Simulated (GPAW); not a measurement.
# SrNiTe3: moments or none

Aim: find out whether SrNiTe3 carries moments when they start parallel, and what they gain.

Method: PBE with U = 6 eV on Ni d; plane waves with GPAW's PAW setups, scalar-relativistic, in GPAW 26.7.0.

### 1. Starting point

It takes space group Pm-3m (No. 221, cubic). Conventional cell: a = 4.189 Å, b = 4.189 Å, c = 4.189 Å, α = 90.00°, β = 90.00°, γ = 90.00°. Sr has 12 Te at 2.96 Å nearest. Nearest to Ni lie 6 Te at 2.09 Å. Nearest to Te lie 2 Ni at 2.09 Å and 4 Sr at 2.96 Å and 8 Te at 2.96 Å. invented: SrVO3 (Pm-3m) with Ni for V, Te for O. Farther neighbours and most contacts between anions are not listed.

The cell is a made-up one and need not be a known phase.

The Ni–Te (2.09 Å) distance is far shorter than such contacts usually are: the cell is unrelaxed and compressed, and its state need not be the compound's.

### 2. Order 1, typed as ferro +

Parallel moments need no larger cell; this start tests for a ferromagnetic state only. A Hubbard U of customary size acts on the open shell; it was not fitted to this crystal.

order1.py reads:

```python
import json
import numpy as np
from ase import Atoms
from ase.parallel import paropen, parprint
from gpaw import GPAW

atoms = Atoms(['Sr', 'Ni', 'Te', 'Te', 'Te'],
    cell=[[4.189343, 0.0, 0.0],
         [0.0, 4.189343, 0.0],
         [0.0, 0.0, 4.189343]],
    scaled_positions=[[0.5, 0.5, 0.5],
         [0.0, 0.0, 0.0],
         [0.5, 0.0, 0.0],
         [0.0, 0.5, 0.0],
         [0.0, 0.0, 0.5]],
    pbc=True,
    magmoms=[0.0, 2.0, 0.0, 0.0, 0.0])
atoms.calc = GPAW(mode={'name': 'pw', 'ecut': 550},
    xc='PBE',
    kpts={'size': (6, 6, 6), 'gamma': True},
    occupations={'name': 'fermi-dirac', 'width': 0.05},
    convergence={'density': 1e-05, 'energy': 1e-05},
    maxiter=200,
    setups={'Ni': ':d,6.0'},
    symmetry={'tolerance': 1e-4},
    txt='order1.txt')
e = atoms.get_potential_energy(force_consistent=True)
res = {'free_energy': e, 'energy_sigma0': atoms.get_potential_energy(), 'fermi_energy': atoms.calc.get_fermi_level()}
res['moments'] = atoms.get_magnetic_moments().tolist()
res['total'] = atoms.get_magnetic_moment()
parprint('site moments (muB):', np.round(res['moments'], 3))
parprint(f"total moment: {res['total']:.3f} muB")
parprint(f'free energy: {e:.6f} eV')
atoms.calc.write('order1.gpw')
n = atoms.calc.get_pseudo_density()
up, down = (atoms.calc.get_pseudo_density(spin=i) for i in (0, 1))
np.savez('grids.npz', density=n, spin=up - down)
with paropen('results.json', 'w') as f:
    json.dump(res, f)
```

Started as:

```sh
> OMP_NUM_THREADS=1 mpirun -n 2 gpaw python order1.py > order1.log
```

Numbers of over 12 decimals in the logs are rounded to 6 here.

Output:

```text
site moments (muB): [-0.  0.  0.  0.  0.]
total moment: 0.000 muB
free energy: -1.670687 eV

--- order1.txt ---
Input parameters:
  mode=PW(ecut=550),
  convergence={'density': 1e-05, 'energy': 1e-05},
  kpts=MonkhorstPack(size=(6, 6, 6), gamma=True),
  maxiter=200,
  occupations=Occupations(name='fermi-dirac', width=0.05),
  setups={'Ni': ':d,6.0'},
  symmetry=Symmetry(tolerance=0.0001),
  xc=XC(name='PBE')

Diagonalizing LCAO Hamiltonian
Converting LCAO to pw mode
    .---------.
   /|         |
  / |         |
 *  |         |
 |  |  Sr     |
 |  .---------.
 Te/         /
 |/e        /
 Ni---Te---*

Atoms  # Å, Bohr magnetons
|   | symbol |        x |        y |        z |    initial magnetic moments |
|---|--------|----------|----------|----------|-----------------------------|
| 0 |     Sr | 2.094672 | 2.094672 | 2.094672 | ( 0.0000,  0.0000,  0.0000) |
| 1 |     Ni | 0.000000 | 0.000000 | 0.000000 | ( 0.0000,  0.0000,  2.0000) |
| 2 |     Te | 2.094672 | 0.000000 | 0.000000 | ( 0.0000,  0.0000,  0.0000) |
| 3 |     Te | 0.000000 | 2.094672 | 0.000000 | ( 0.0000,  0.0000,  0.0000) |
| 4 |     Te | 0.000000 | 0.000000 | 2.094672 | ( 0.0000,  0.0000,  0.0000) |

Unit cell  # Å
| periodic |        x |        y |        z |  lengths |    angles |
|----------|----------|----------|----------|----------|-----------|
|      yes | 4.189343 | 0.000000 | 0.000000 | 4.189343 | 90.000000 |
|      yes | 0.000000 | 4.189343 | 0.000000 | 4.189343 | 90.000000 |
|      yes | 0.000000 | 0.000000 | 4.189343 | 4.189343 | 90.000000 |

Number of symmetries: 48

BZ-sampling:
  Number of BZ points: 216
  Number of IBZ points: 20

  Monkhorst-Pack size: [6, 6, 6]
  Monkhorst-Pack shift: [0.083333, 0.083333, 0.083333]

K-points  # in reciprocal-cell coordinates
|     |                                coordinates |     weight |
|-----|--------------------------------------------|------------|
|   0 | (  0.00000000,   0.00000000,   0.00000000) | 0.00462963 |
|   1 | (  0.16666667,   0.00000000,   0.00000000) | 0.02777778 |
|   2 | (  0.16666667,   0.16666667,   0.00000000) | 0.05555556 |
|   3 | (  0.16666667,   0.16666667,   0.16666667) | 0.03703704 |
|   4 | (  0.33333333,   0.00000000,   0.00000000) | 0.02777778 |
|   5 | (  0.33333333,   0.16666667,   0.00000000) | 0.11111111 |
|   6 | (  0.33333333,   0.16666667,   0.16666667) | 0.11111111 |
|   7 | (  0.33333333,   0.33333333,   0.00000000) | 0.05555556 |
|   8 | (  0.33333333,   0.33333333,   0.16666667) | 0.11111111 |
|   9 | (  0.33333333,   0.33333333,   0.33333333) | 0.03703704 |
| ... |                                            |            |
|  19 | (  0.50000000,   0.50000000,   0.50000000) | 0.00462963 |

Plane wave coefficients: 2178
Cutoff: 550.0 eV

Spin-components: 2 (collinear spins)
Bands:           29
Projectors:      26
Spin-degeneracy: 1
Datatype:        complex128

Parallelization:
  kpt:    2
  domain: 1
  band:   1

Density:
  Valence electrons: 44.0
  Components: 2
  Grid points: [24 24 24]
  Charge: 0.0  # |e|

Potential:
  Grid points: [24 24 24]

species:
  Sr:
    name:    Strontium
    Z:       38.0
    valence: 10
    core:    28
    charge:  0.0  # [|e|]
    compensation charges:
      type: gauss
      rc: 0.40  # [Å]
      lmax: 2
    cutoffs:
      filter: 2.39  # [Å]
      core: 1.85  # [Å]
    projectors
    | kind |    occ | energy [eV] | rcut [Å] |
    |------|--------|-------------|----------|
    |   4s |  2.000 |     -40.883 |    1.291 |
    |   5s |  2.000 |      -3.525 |    1.291 |
    |   4p |  6.000 |     -22.826 |    1.291 |
    |    p |        |       4.386 |    1.291 |
    |    d |        |       0.000 |    1.254 |

    Using partial waves for Sr as LCAO basis

  Ni:
    name:    Nickel
    Z:       28.0
    valence: 16
    core:    12
    charge:  0.0  # [|e|]
    Hubbard: {U: 6.0,  # eV
              l: 2,
              scale: True}
    compensation charges:
      type: gauss
      rc: 0.36  # [Å]
      lmax: 2
    cutoffs:
      filter: 2.14  # [Å]
      core: 1.98  # [Å]
    projectors
    | kind |    occ | energy [eV] | rcut [Å] |
    |------|--------|-------------|----------|
    |   4s |  2.000 |      -5.642 |    1.164 |
    |   3p |  6.000 |     -71.394 |    1.207 |
    |   4p |  0.000 |      -1.226 |    1.207 |
    |   3d |  8.000 |      -8.875 |    1.138 |
    |    s |        |      21.570 |    1.164 |
    |    d |        |      18.337 |    1.138 |

    Using partial waves for Ni as LCAO basis

  Te:
    name:    Tellurium
    Z:       52.0
    valence: 6
    core:    46
    charge:  0.0  # [|e|]
    compensation charges:
      type: gauss
      rc: 0.36  # [Å]
      lmax: 2
    cutoffs:
      filter: 2.09  # [Å]
      core: 3.17  # [Å]
    projectors
    | kind |    occ | energy [eV] | rcut [Å] |
    |------|--------|-------------|----------|
    |   5s |  2.000 |     -15.089 |    1.180 |
    |   5p |  4.000 |      -5.955 |    1.196 |
    |    s |        |      12.123 |    1.180 |
    |    p |        |      21.256 |    1.196 |
    |    d |        |       0.000 |    1.238 |

    Using partial waves for Te as LCAO basis

Reference energy: -682236.818757  # eV

eigensolver:
  PPCG
  Converge bands: occupied
  niter=2

density mixing:
  MSR1-Mixer
  Pratt-step length: 0.05
  Maximum mixing coefficient: 0.75
  Old densities: 10
  SVD Regularization: 0.005
  Good broyden scale: 1.0
  Trust region scale: 1.0
  Backstep threshold: 4.0
  History deletion threshold: 6.0
  Fourier metric: weight=20.0, sigma=0.015

occupation numbers:
  Fermi-Dirac:
    width: 0.0500  # eV

poisson solver:
  ecut: 4400.0  # eV

xc functional:
  name: PBE with 2 nearest neighbor stencil

convergence criteria:
- Maximum integral of absolute [dens]ity change: 1e-05 electrons / valence electron
- Maximum [total energy] change in last 3 cyles: 1e-05 eV / valence electron
- Maximum integral of absolute [eigenst]ate change: 4e-08 eV^2 / valence electron
maximum number of iterations: 200

SCF iterations
|iter     |      energy | eigst |  dens |  magmom |
|---------|-------------|-------|-------|---------|
|iter:   1|       0s |   -1.405929 | +0.65 |       |  +2.0029|
|iter:   2|       3s |   -0.817700 | -0.73 | -1.04 |  +1.9210|
|iter:   3|       7s |   -0.768618 | -1.22 | -1.10 |  +1.3215|
|iter:   4|      11s |   -1.433044 | -1.87 | -1.38 |  +0.6756|
|iter:   5|      14s |   -1.654238 | -2.07 | -1.70 |  +0.0806|
|iter:   6|      17s |   -1.661113 | -3.33 | -2.23 |  +0.0079|
|iter:   7|      20s |   -1.663180 | -3.98 | -2.57 |  +0.0094|
|iter:   8|      24s |   -1.663608 | -5.08 | -2.97 |  +0.0118|
|iter:   9|      28s |   -1.663661 | -5.81 | -3.45 |  +0.0044|
|iter:  10|      31s |   -1.663664c| -6.83 | -3.98 |  +0.0019|
|iter:  11|      33s |   -1.663665c| -7.82c| -4.47 |  +0.0005|
|iter:  12|      34s |   -1.663665c| -7.94c| -5.06c|  +0.0001|

Converged in 12 steps
Energy contributions relative to reference atoms: (reference = -682236.818757)

Energy contributions:
  Kinetic:         338.200368
  Coulomb:        -267.336864
  Zero:             -1.631212
  External:          0.000000
  Xc:              -70.888935
  Entropy:          -0.014044
  Spinorbit:         0.000000
  ----------------------------
  Free energy:      -1.670687
  Extrapolated:     -1.663665

dipole moment: (-43.927586, -43.927586, -43.927586)  # |e|*Ang

Total magnetic moment: (0.000000, 0.000000, 0.000074)

Local magnetic moments
|        x |        y |         z |
|----------|----------|-----------|
| 0.000000 | 0.000000 | -0.000001 |  # Sr   0
| 0.000000 | 0.000000 |  0.000034 |  # Ni   1
| 0.000000 | 0.000000 |  0.000005 |  # Te   2
| 0.000000 | 0.000000 |  0.000005 |  # Te   3
| 0.000000 | 0.000000 |  0.000005 |  # Te   4

Fermi level: 16.515
Eigenvalues  # (at kpt = [0.000, 0.000, 0.000])
| band index |      eig [eV] | occ [0-1] |      eig [eV] | occ [0-1] |
|------------|---------------|-----------|---------------|-----------|
|          0 |       -48.171 |     1.000 |       -48.171 |     1.000 |
|        ... |               |           |               |           |
|         14 |         9.412 |     1.000 |         9.412 |     1.000 |
|         15 |         9.412 |     1.000 |         9.412 |     1.000 |
|         16 |        12.141 |     1.000 |        12.141 |     1.000 |
|         17 |        12.141 |     1.000 |        12.141 |     1.000 |
|         18 |        14.198 |     1.000 |        14.198 |     1.000 |
|         19 |        14.198 |     1.000 |        14.198 |     1.000 |
|         20 |        14.198 |     1.000 |        14.198 |     1.000 |
|         21 |        16.368 |     0.950 |        16.368 |     0.950 |
|         22 |        17.887 |     0.000 |        17.887 |     0.000 |
|         23 |        17.887 |     0.000 |        17.887 |     0.000 |
|         24 |        17.933 |     0.000 |        17.933 |     0.000 |
|         25 |        17.933 |     0.000 |        17.933 |     0.000 |
|         26 |        17.933 |     0.000 |        17.933 |     0.000 |
|         27 |        18.277 |     0.000 |        18.277 |     0.000 |
|         28 |        18.277 |     0.000 |        18.277 |     0.000 |

No gap
No difference between direct/indirect transitions
```

The job ended after 47 s (2 MPI ranks of Intel Xeon Platinum 8223CL at 3.00GHz (Skylake/Cascade Lake), shared host; peak memory 0.43 GiB; 91 s of CPU time).

The spin moment in the augmentation sphere vanishes on all atoms.

This step gave:

```yaml
final_state: non-magnetic
```

No moment is left under the U: the shell may be closed, low-spin or itinerant here, or a magnetic state was missed.

After 12 cycles the seed has died away: no moment is left.

### 3. Order 2, typed as no spin polarisation

This run holds no moments, which gives a state to set the others against.

nospin.py reads:

```python
import json
import numpy as np
from ase import Atoms
from ase.parallel import paropen, parprint
from gpaw import GPAW

atoms = Atoms(['Sr', 'Ni', 'Te', 'Te', 'Te'],
    cell=[[4.189343, 0.0, 0.0],
         [0.0, 4.189343, 0.0],
         [0.0, 0.0, 4.189343]],
    scaled_positions=[[0.5, 0.5, 0.5],
         [0.0, 0.0, 0.0],
         [0.5, 0.0, 0.0],
         [0.0, 0.5, 0.0],
         [0.0, 0.0, 0.5]],
    pbc=True)
atoms.calc = GPAW(mode={'name': 'pw', 'ecut': 550},
    xc='PBE',
    kpts={'size': (6, 6, 6), 'gamma': True},
    occupations={'name': 'fermi-dirac', 'width': 0.05},
    convergence={'density': 1e-05, 'energy': 1e-05},
    maxiter=200,
    setups={'Ni': ':d,6.0'},
    symmetry={'tolerance': 1e-4},
    txt='nospin.txt')
e = atoms.get_potential_energy(force_consistent=True)
res = {'free_energy': e, 'energy_sigma0': atoms.get_potential_energy(), 'fermi_energy': atoms.calc.get_fermi_level()}
parprint(f'free energy: {e:.6f} eV')
atoms.calc.write('nospin.gpw')
with paropen('results.json', 'w') as f:
    json.dump(res, f)
```

Started as:

```sh
> OMP_NUM_THREADS=1 mpirun -n 2 gpaw python nospin.py > nospin.log
```

Output:

```text
free energy: -1.670687 eV

--- nospin.txt ---
Input parameters:
  mode=PW(ecut=550),
  convergence={'density': 1e-05, 'energy': 1e-05},
  kpts=MonkhorstPack(size=(6, 6, 6), gamma=True),
  maxiter=200,
  occupations=Occupations(name='fermi-dirac', width=0.05),
  setups={'Ni': ':d,6.0'},
  symmetry=Symmetry(tolerance=0.0001),
  xc=XC(name='PBE')

Diagonalizing LCAO Hamiltonian
Converting LCAO to pw mode
    .---------.
   /|         |
  / |         |
 *  |         |
 |  |  Sr     |
 |  .---------.
 Te/         /
 |/e        /
 Ni---Te---*

Atoms  # Å, Bohr magnetons
|   | symbol |        x |        y |        z |    initial magnetic moments |
|---|--------|----------|----------|----------|-----------------------------|
| 0 |     Sr | 2.094672 | 2.094672 | 2.094672 | ( 0.0000,  0.0000,  0.0000) |
| 1 |     Ni | 0.000000 | 0.000000 | 0.000000 | ( 0.0000,  0.0000,  0.0000) |
| 2 |     Te | 2.094672 | 0.000000 | 0.000000 | ( 0.0000,  0.0000,  0.0000) |
| 3 |     Te | 0.000000 | 2.094672 | 0.000000 | ( 0.0000,  0.0000,  0.0000) |
| 4 |     Te | 0.000000 | 0.000000 | 2.094672 | ( 0.0000,  0.0000,  0.0000) |

Unit cell  # Å
| periodic |        x |        y |        z |  lengths |    angles |
|----------|----------|----------|----------|----------|-----------|
|      yes | 4.189343 | 0.000000 | 0.000000 | 4.189343 | 90.000000 |
|      yes | 0.000000 | 4.189343 | 0.000000 | 4.189343 | 90.000000 |
|      yes | 0.000000 | 0.000000 | 4.189343 | 4.189343 | 90.000000 |

Number of symmetries: 48

BZ-sampling:
  Number of BZ points: 216
  Number of IBZ points: 20

  Monkhorst-Pack size: [6, 6, 6]
  Monkhorst-Pack shift: [0.083333, 0.083333, 0.083333]

Plane wave coefficients: 2178
Cutoff: 550.0 eV

Spin-components: 1 (collinear spins)
Bands:           29
Projectors:      26
Spin-degeneracy: 2
Datatype:        complex128

Parallelization:
  kpt:    2
  domain: 1
  band:   1

Density:
  Valence electrons: 44.0
  Components: 1
  Grid points: [24 24 24]
  Charge: 0.0  # |e|

Potential:
  Grid points: [24 24 24]

[... setups left out ...]
Reference energy: -682236.818757  # eV

eigensolver:
  PPCG
  Converge bands: occupied
  niter=2

density mixing:
  MSR1-Mixer
  Pratt-step length: 0.05
  Maximum mixing coefficient: 0.75
  Old densities: 10
  SVD Regularization: 0.005
  Good broyden scale: 1.0
  Trust region scale: 1.0
  Backstep threshold: 4.0
  History deletion threshold: 6.0
  Fourier metric: weight=20.0, sigma=0.015

occupation numbers:
  Fermi-Dirac:
    width: 0.0500  # eV

poisson solver:
  ecut: 4400.0  # eV

xc functional:
  name: PBE with 2 nearest neighbor stencil

convergence criteria:
- Maximum integral of absolute [dens]ity change: 1e-05 electrons / valence electron
- Maximum [total energy] change in last 3 cyles: 1e-05 eV / valence electron
- Maximum integral of absolute [eigenst]ate change: 4e-08 eV^2 / valence electron
maximum number of iterations: 200

SCF iterations
|iter     |      energy | eigst |  dens |
|---------|-------------|-------|-------|
|iter:   1|       0s |   -3.241754 | +0.64 |       |
|iter:   2|       1s |   -2.402588 | -0.66 | -1.27 |
|iter:   3|       2s |   -1.342701 | -1.04 | -1.35 |
|iter:   4|       3s |   -1.490582 | -2.49 | -1.72 |
|iter:   5|       4s |   -1.655318 | -2.30 | -1.90 |
|iter:   6|       5s |   -1.662626 | -3.91 | -2.47 |
|iter:   7|       7s |   -1.663636 | -4.52 | -2.74 |
|iter:   8|       8s |   -1.663666 | -5.87 | -3.56 |
|iter:   9|       9s |   -1.663665c| -7.41c| -4.31 |
|iter:  10|      10s |   -1.663665c| -7.95c| -4.71 |
|iter:  11|      11s |   -1.663665c| -7.46c| -5.35c|

Converged in 11 steps
Energy contributions relative to reference atoms: (reference = -682236.818757)

Energy contributions:
  Kinetic:         338.198815
  Coulomb:        -267.335466
  Zero:             -1.631157
  External:          0.000000
  Xc:              -70.888834
  Entropy:          -0.014044
  Spinorbit:         0.000000
  ----------------------------
  Free energy:      -1.670687
  Extrapolated:     -1.663665

dipole moment: (-43.927584, -43.927584, -43.927584)  # |e|*Ang

Fermi level: 16.515
Eigenvalues  # (at kpt = [0.000, 0.000, 0.000])
| band index |      eig [eV] | occ [0-2] |
|------------|---------------|-----------|
|          0 |       -48.171 |     2.000 |
|        ... |               |           |
|         14 |         9.412 |     2.000 |
|         15 |         9.412 |     2.000 |
|         16 |        12.141 |     2.000 |
|         17 |        12.141 |     2.000 |
|         18 |        14.198 |     2.000 |
|         19 |        14.198 |     2.000 |
|         20 |        14.198 |     2.000 |
|         21 |        16.368 |     1.899 |
|         22 |        17.887 |     0.000 |
|         23 |        17.887 |     0.000 |
|         24 |        17.933 |     0.000 |
|         25 |        17.933 |     0.000 |
|         26 |        17.933 |     0.000 |
|         27 |        18.277 |     0.000 |
|         28 |        18.277 |     0.000 |

No gap
No difference between direct/indirect transitions
```

Elapsed: 18 s, on 2 MPI ranks; peak memory 0.4 GiB; 36 s of CPU time.

Numbers from this step:

```yaml
final_state: non-magnetic (no spin polarisation)
```

It ends in the same state without moments as the first start; the 6.9e-7 meV between them is numerical noise.

### 4. Ranking

These are free energies at a smearing of 0.05 eV, so its entropy term is in the differences. They are divided by the number of seeded atoms, so that cells of unlike size compare.

Orders:

```csv
start,final state,typed order kept,energy over the lowest (meV a seeded atom),largest site moment (μB),net moment (μB a primitive cell),mesh matched,CPU time (s)
ferro +,non-magnetic,no,0,0,7.45e-5,yes,91.21
no spin polarisation,non-magnetic,-,0,0,0,yes,36.27
```

### 5. Outcome

```yaml
lower_run: without moments
largest_site_moment: 0 μB
```

The lowest state carries no moment above 0.15 μB, and no start kept one. No antiferromagnetic order was tried, so the session says nothing on how the moments order.

[Logs and program files are shortened in this print: banners, set-up blocks, solver, clock and traceback lines can be left out without a mark of their own.]

[Logs are printed without paths, hosts, clocks, repeated set-up lines and the standing remarks that a program may print on its own settings, such as how far it seeks lower states.]

[Hosts, paths, dates, database ids (printed as entryN), source tags and the programs' standing remarks are cut or masked in the printed files.]

[Where a cell is said to come from a database of computed structures, the database is the Materials Project.]
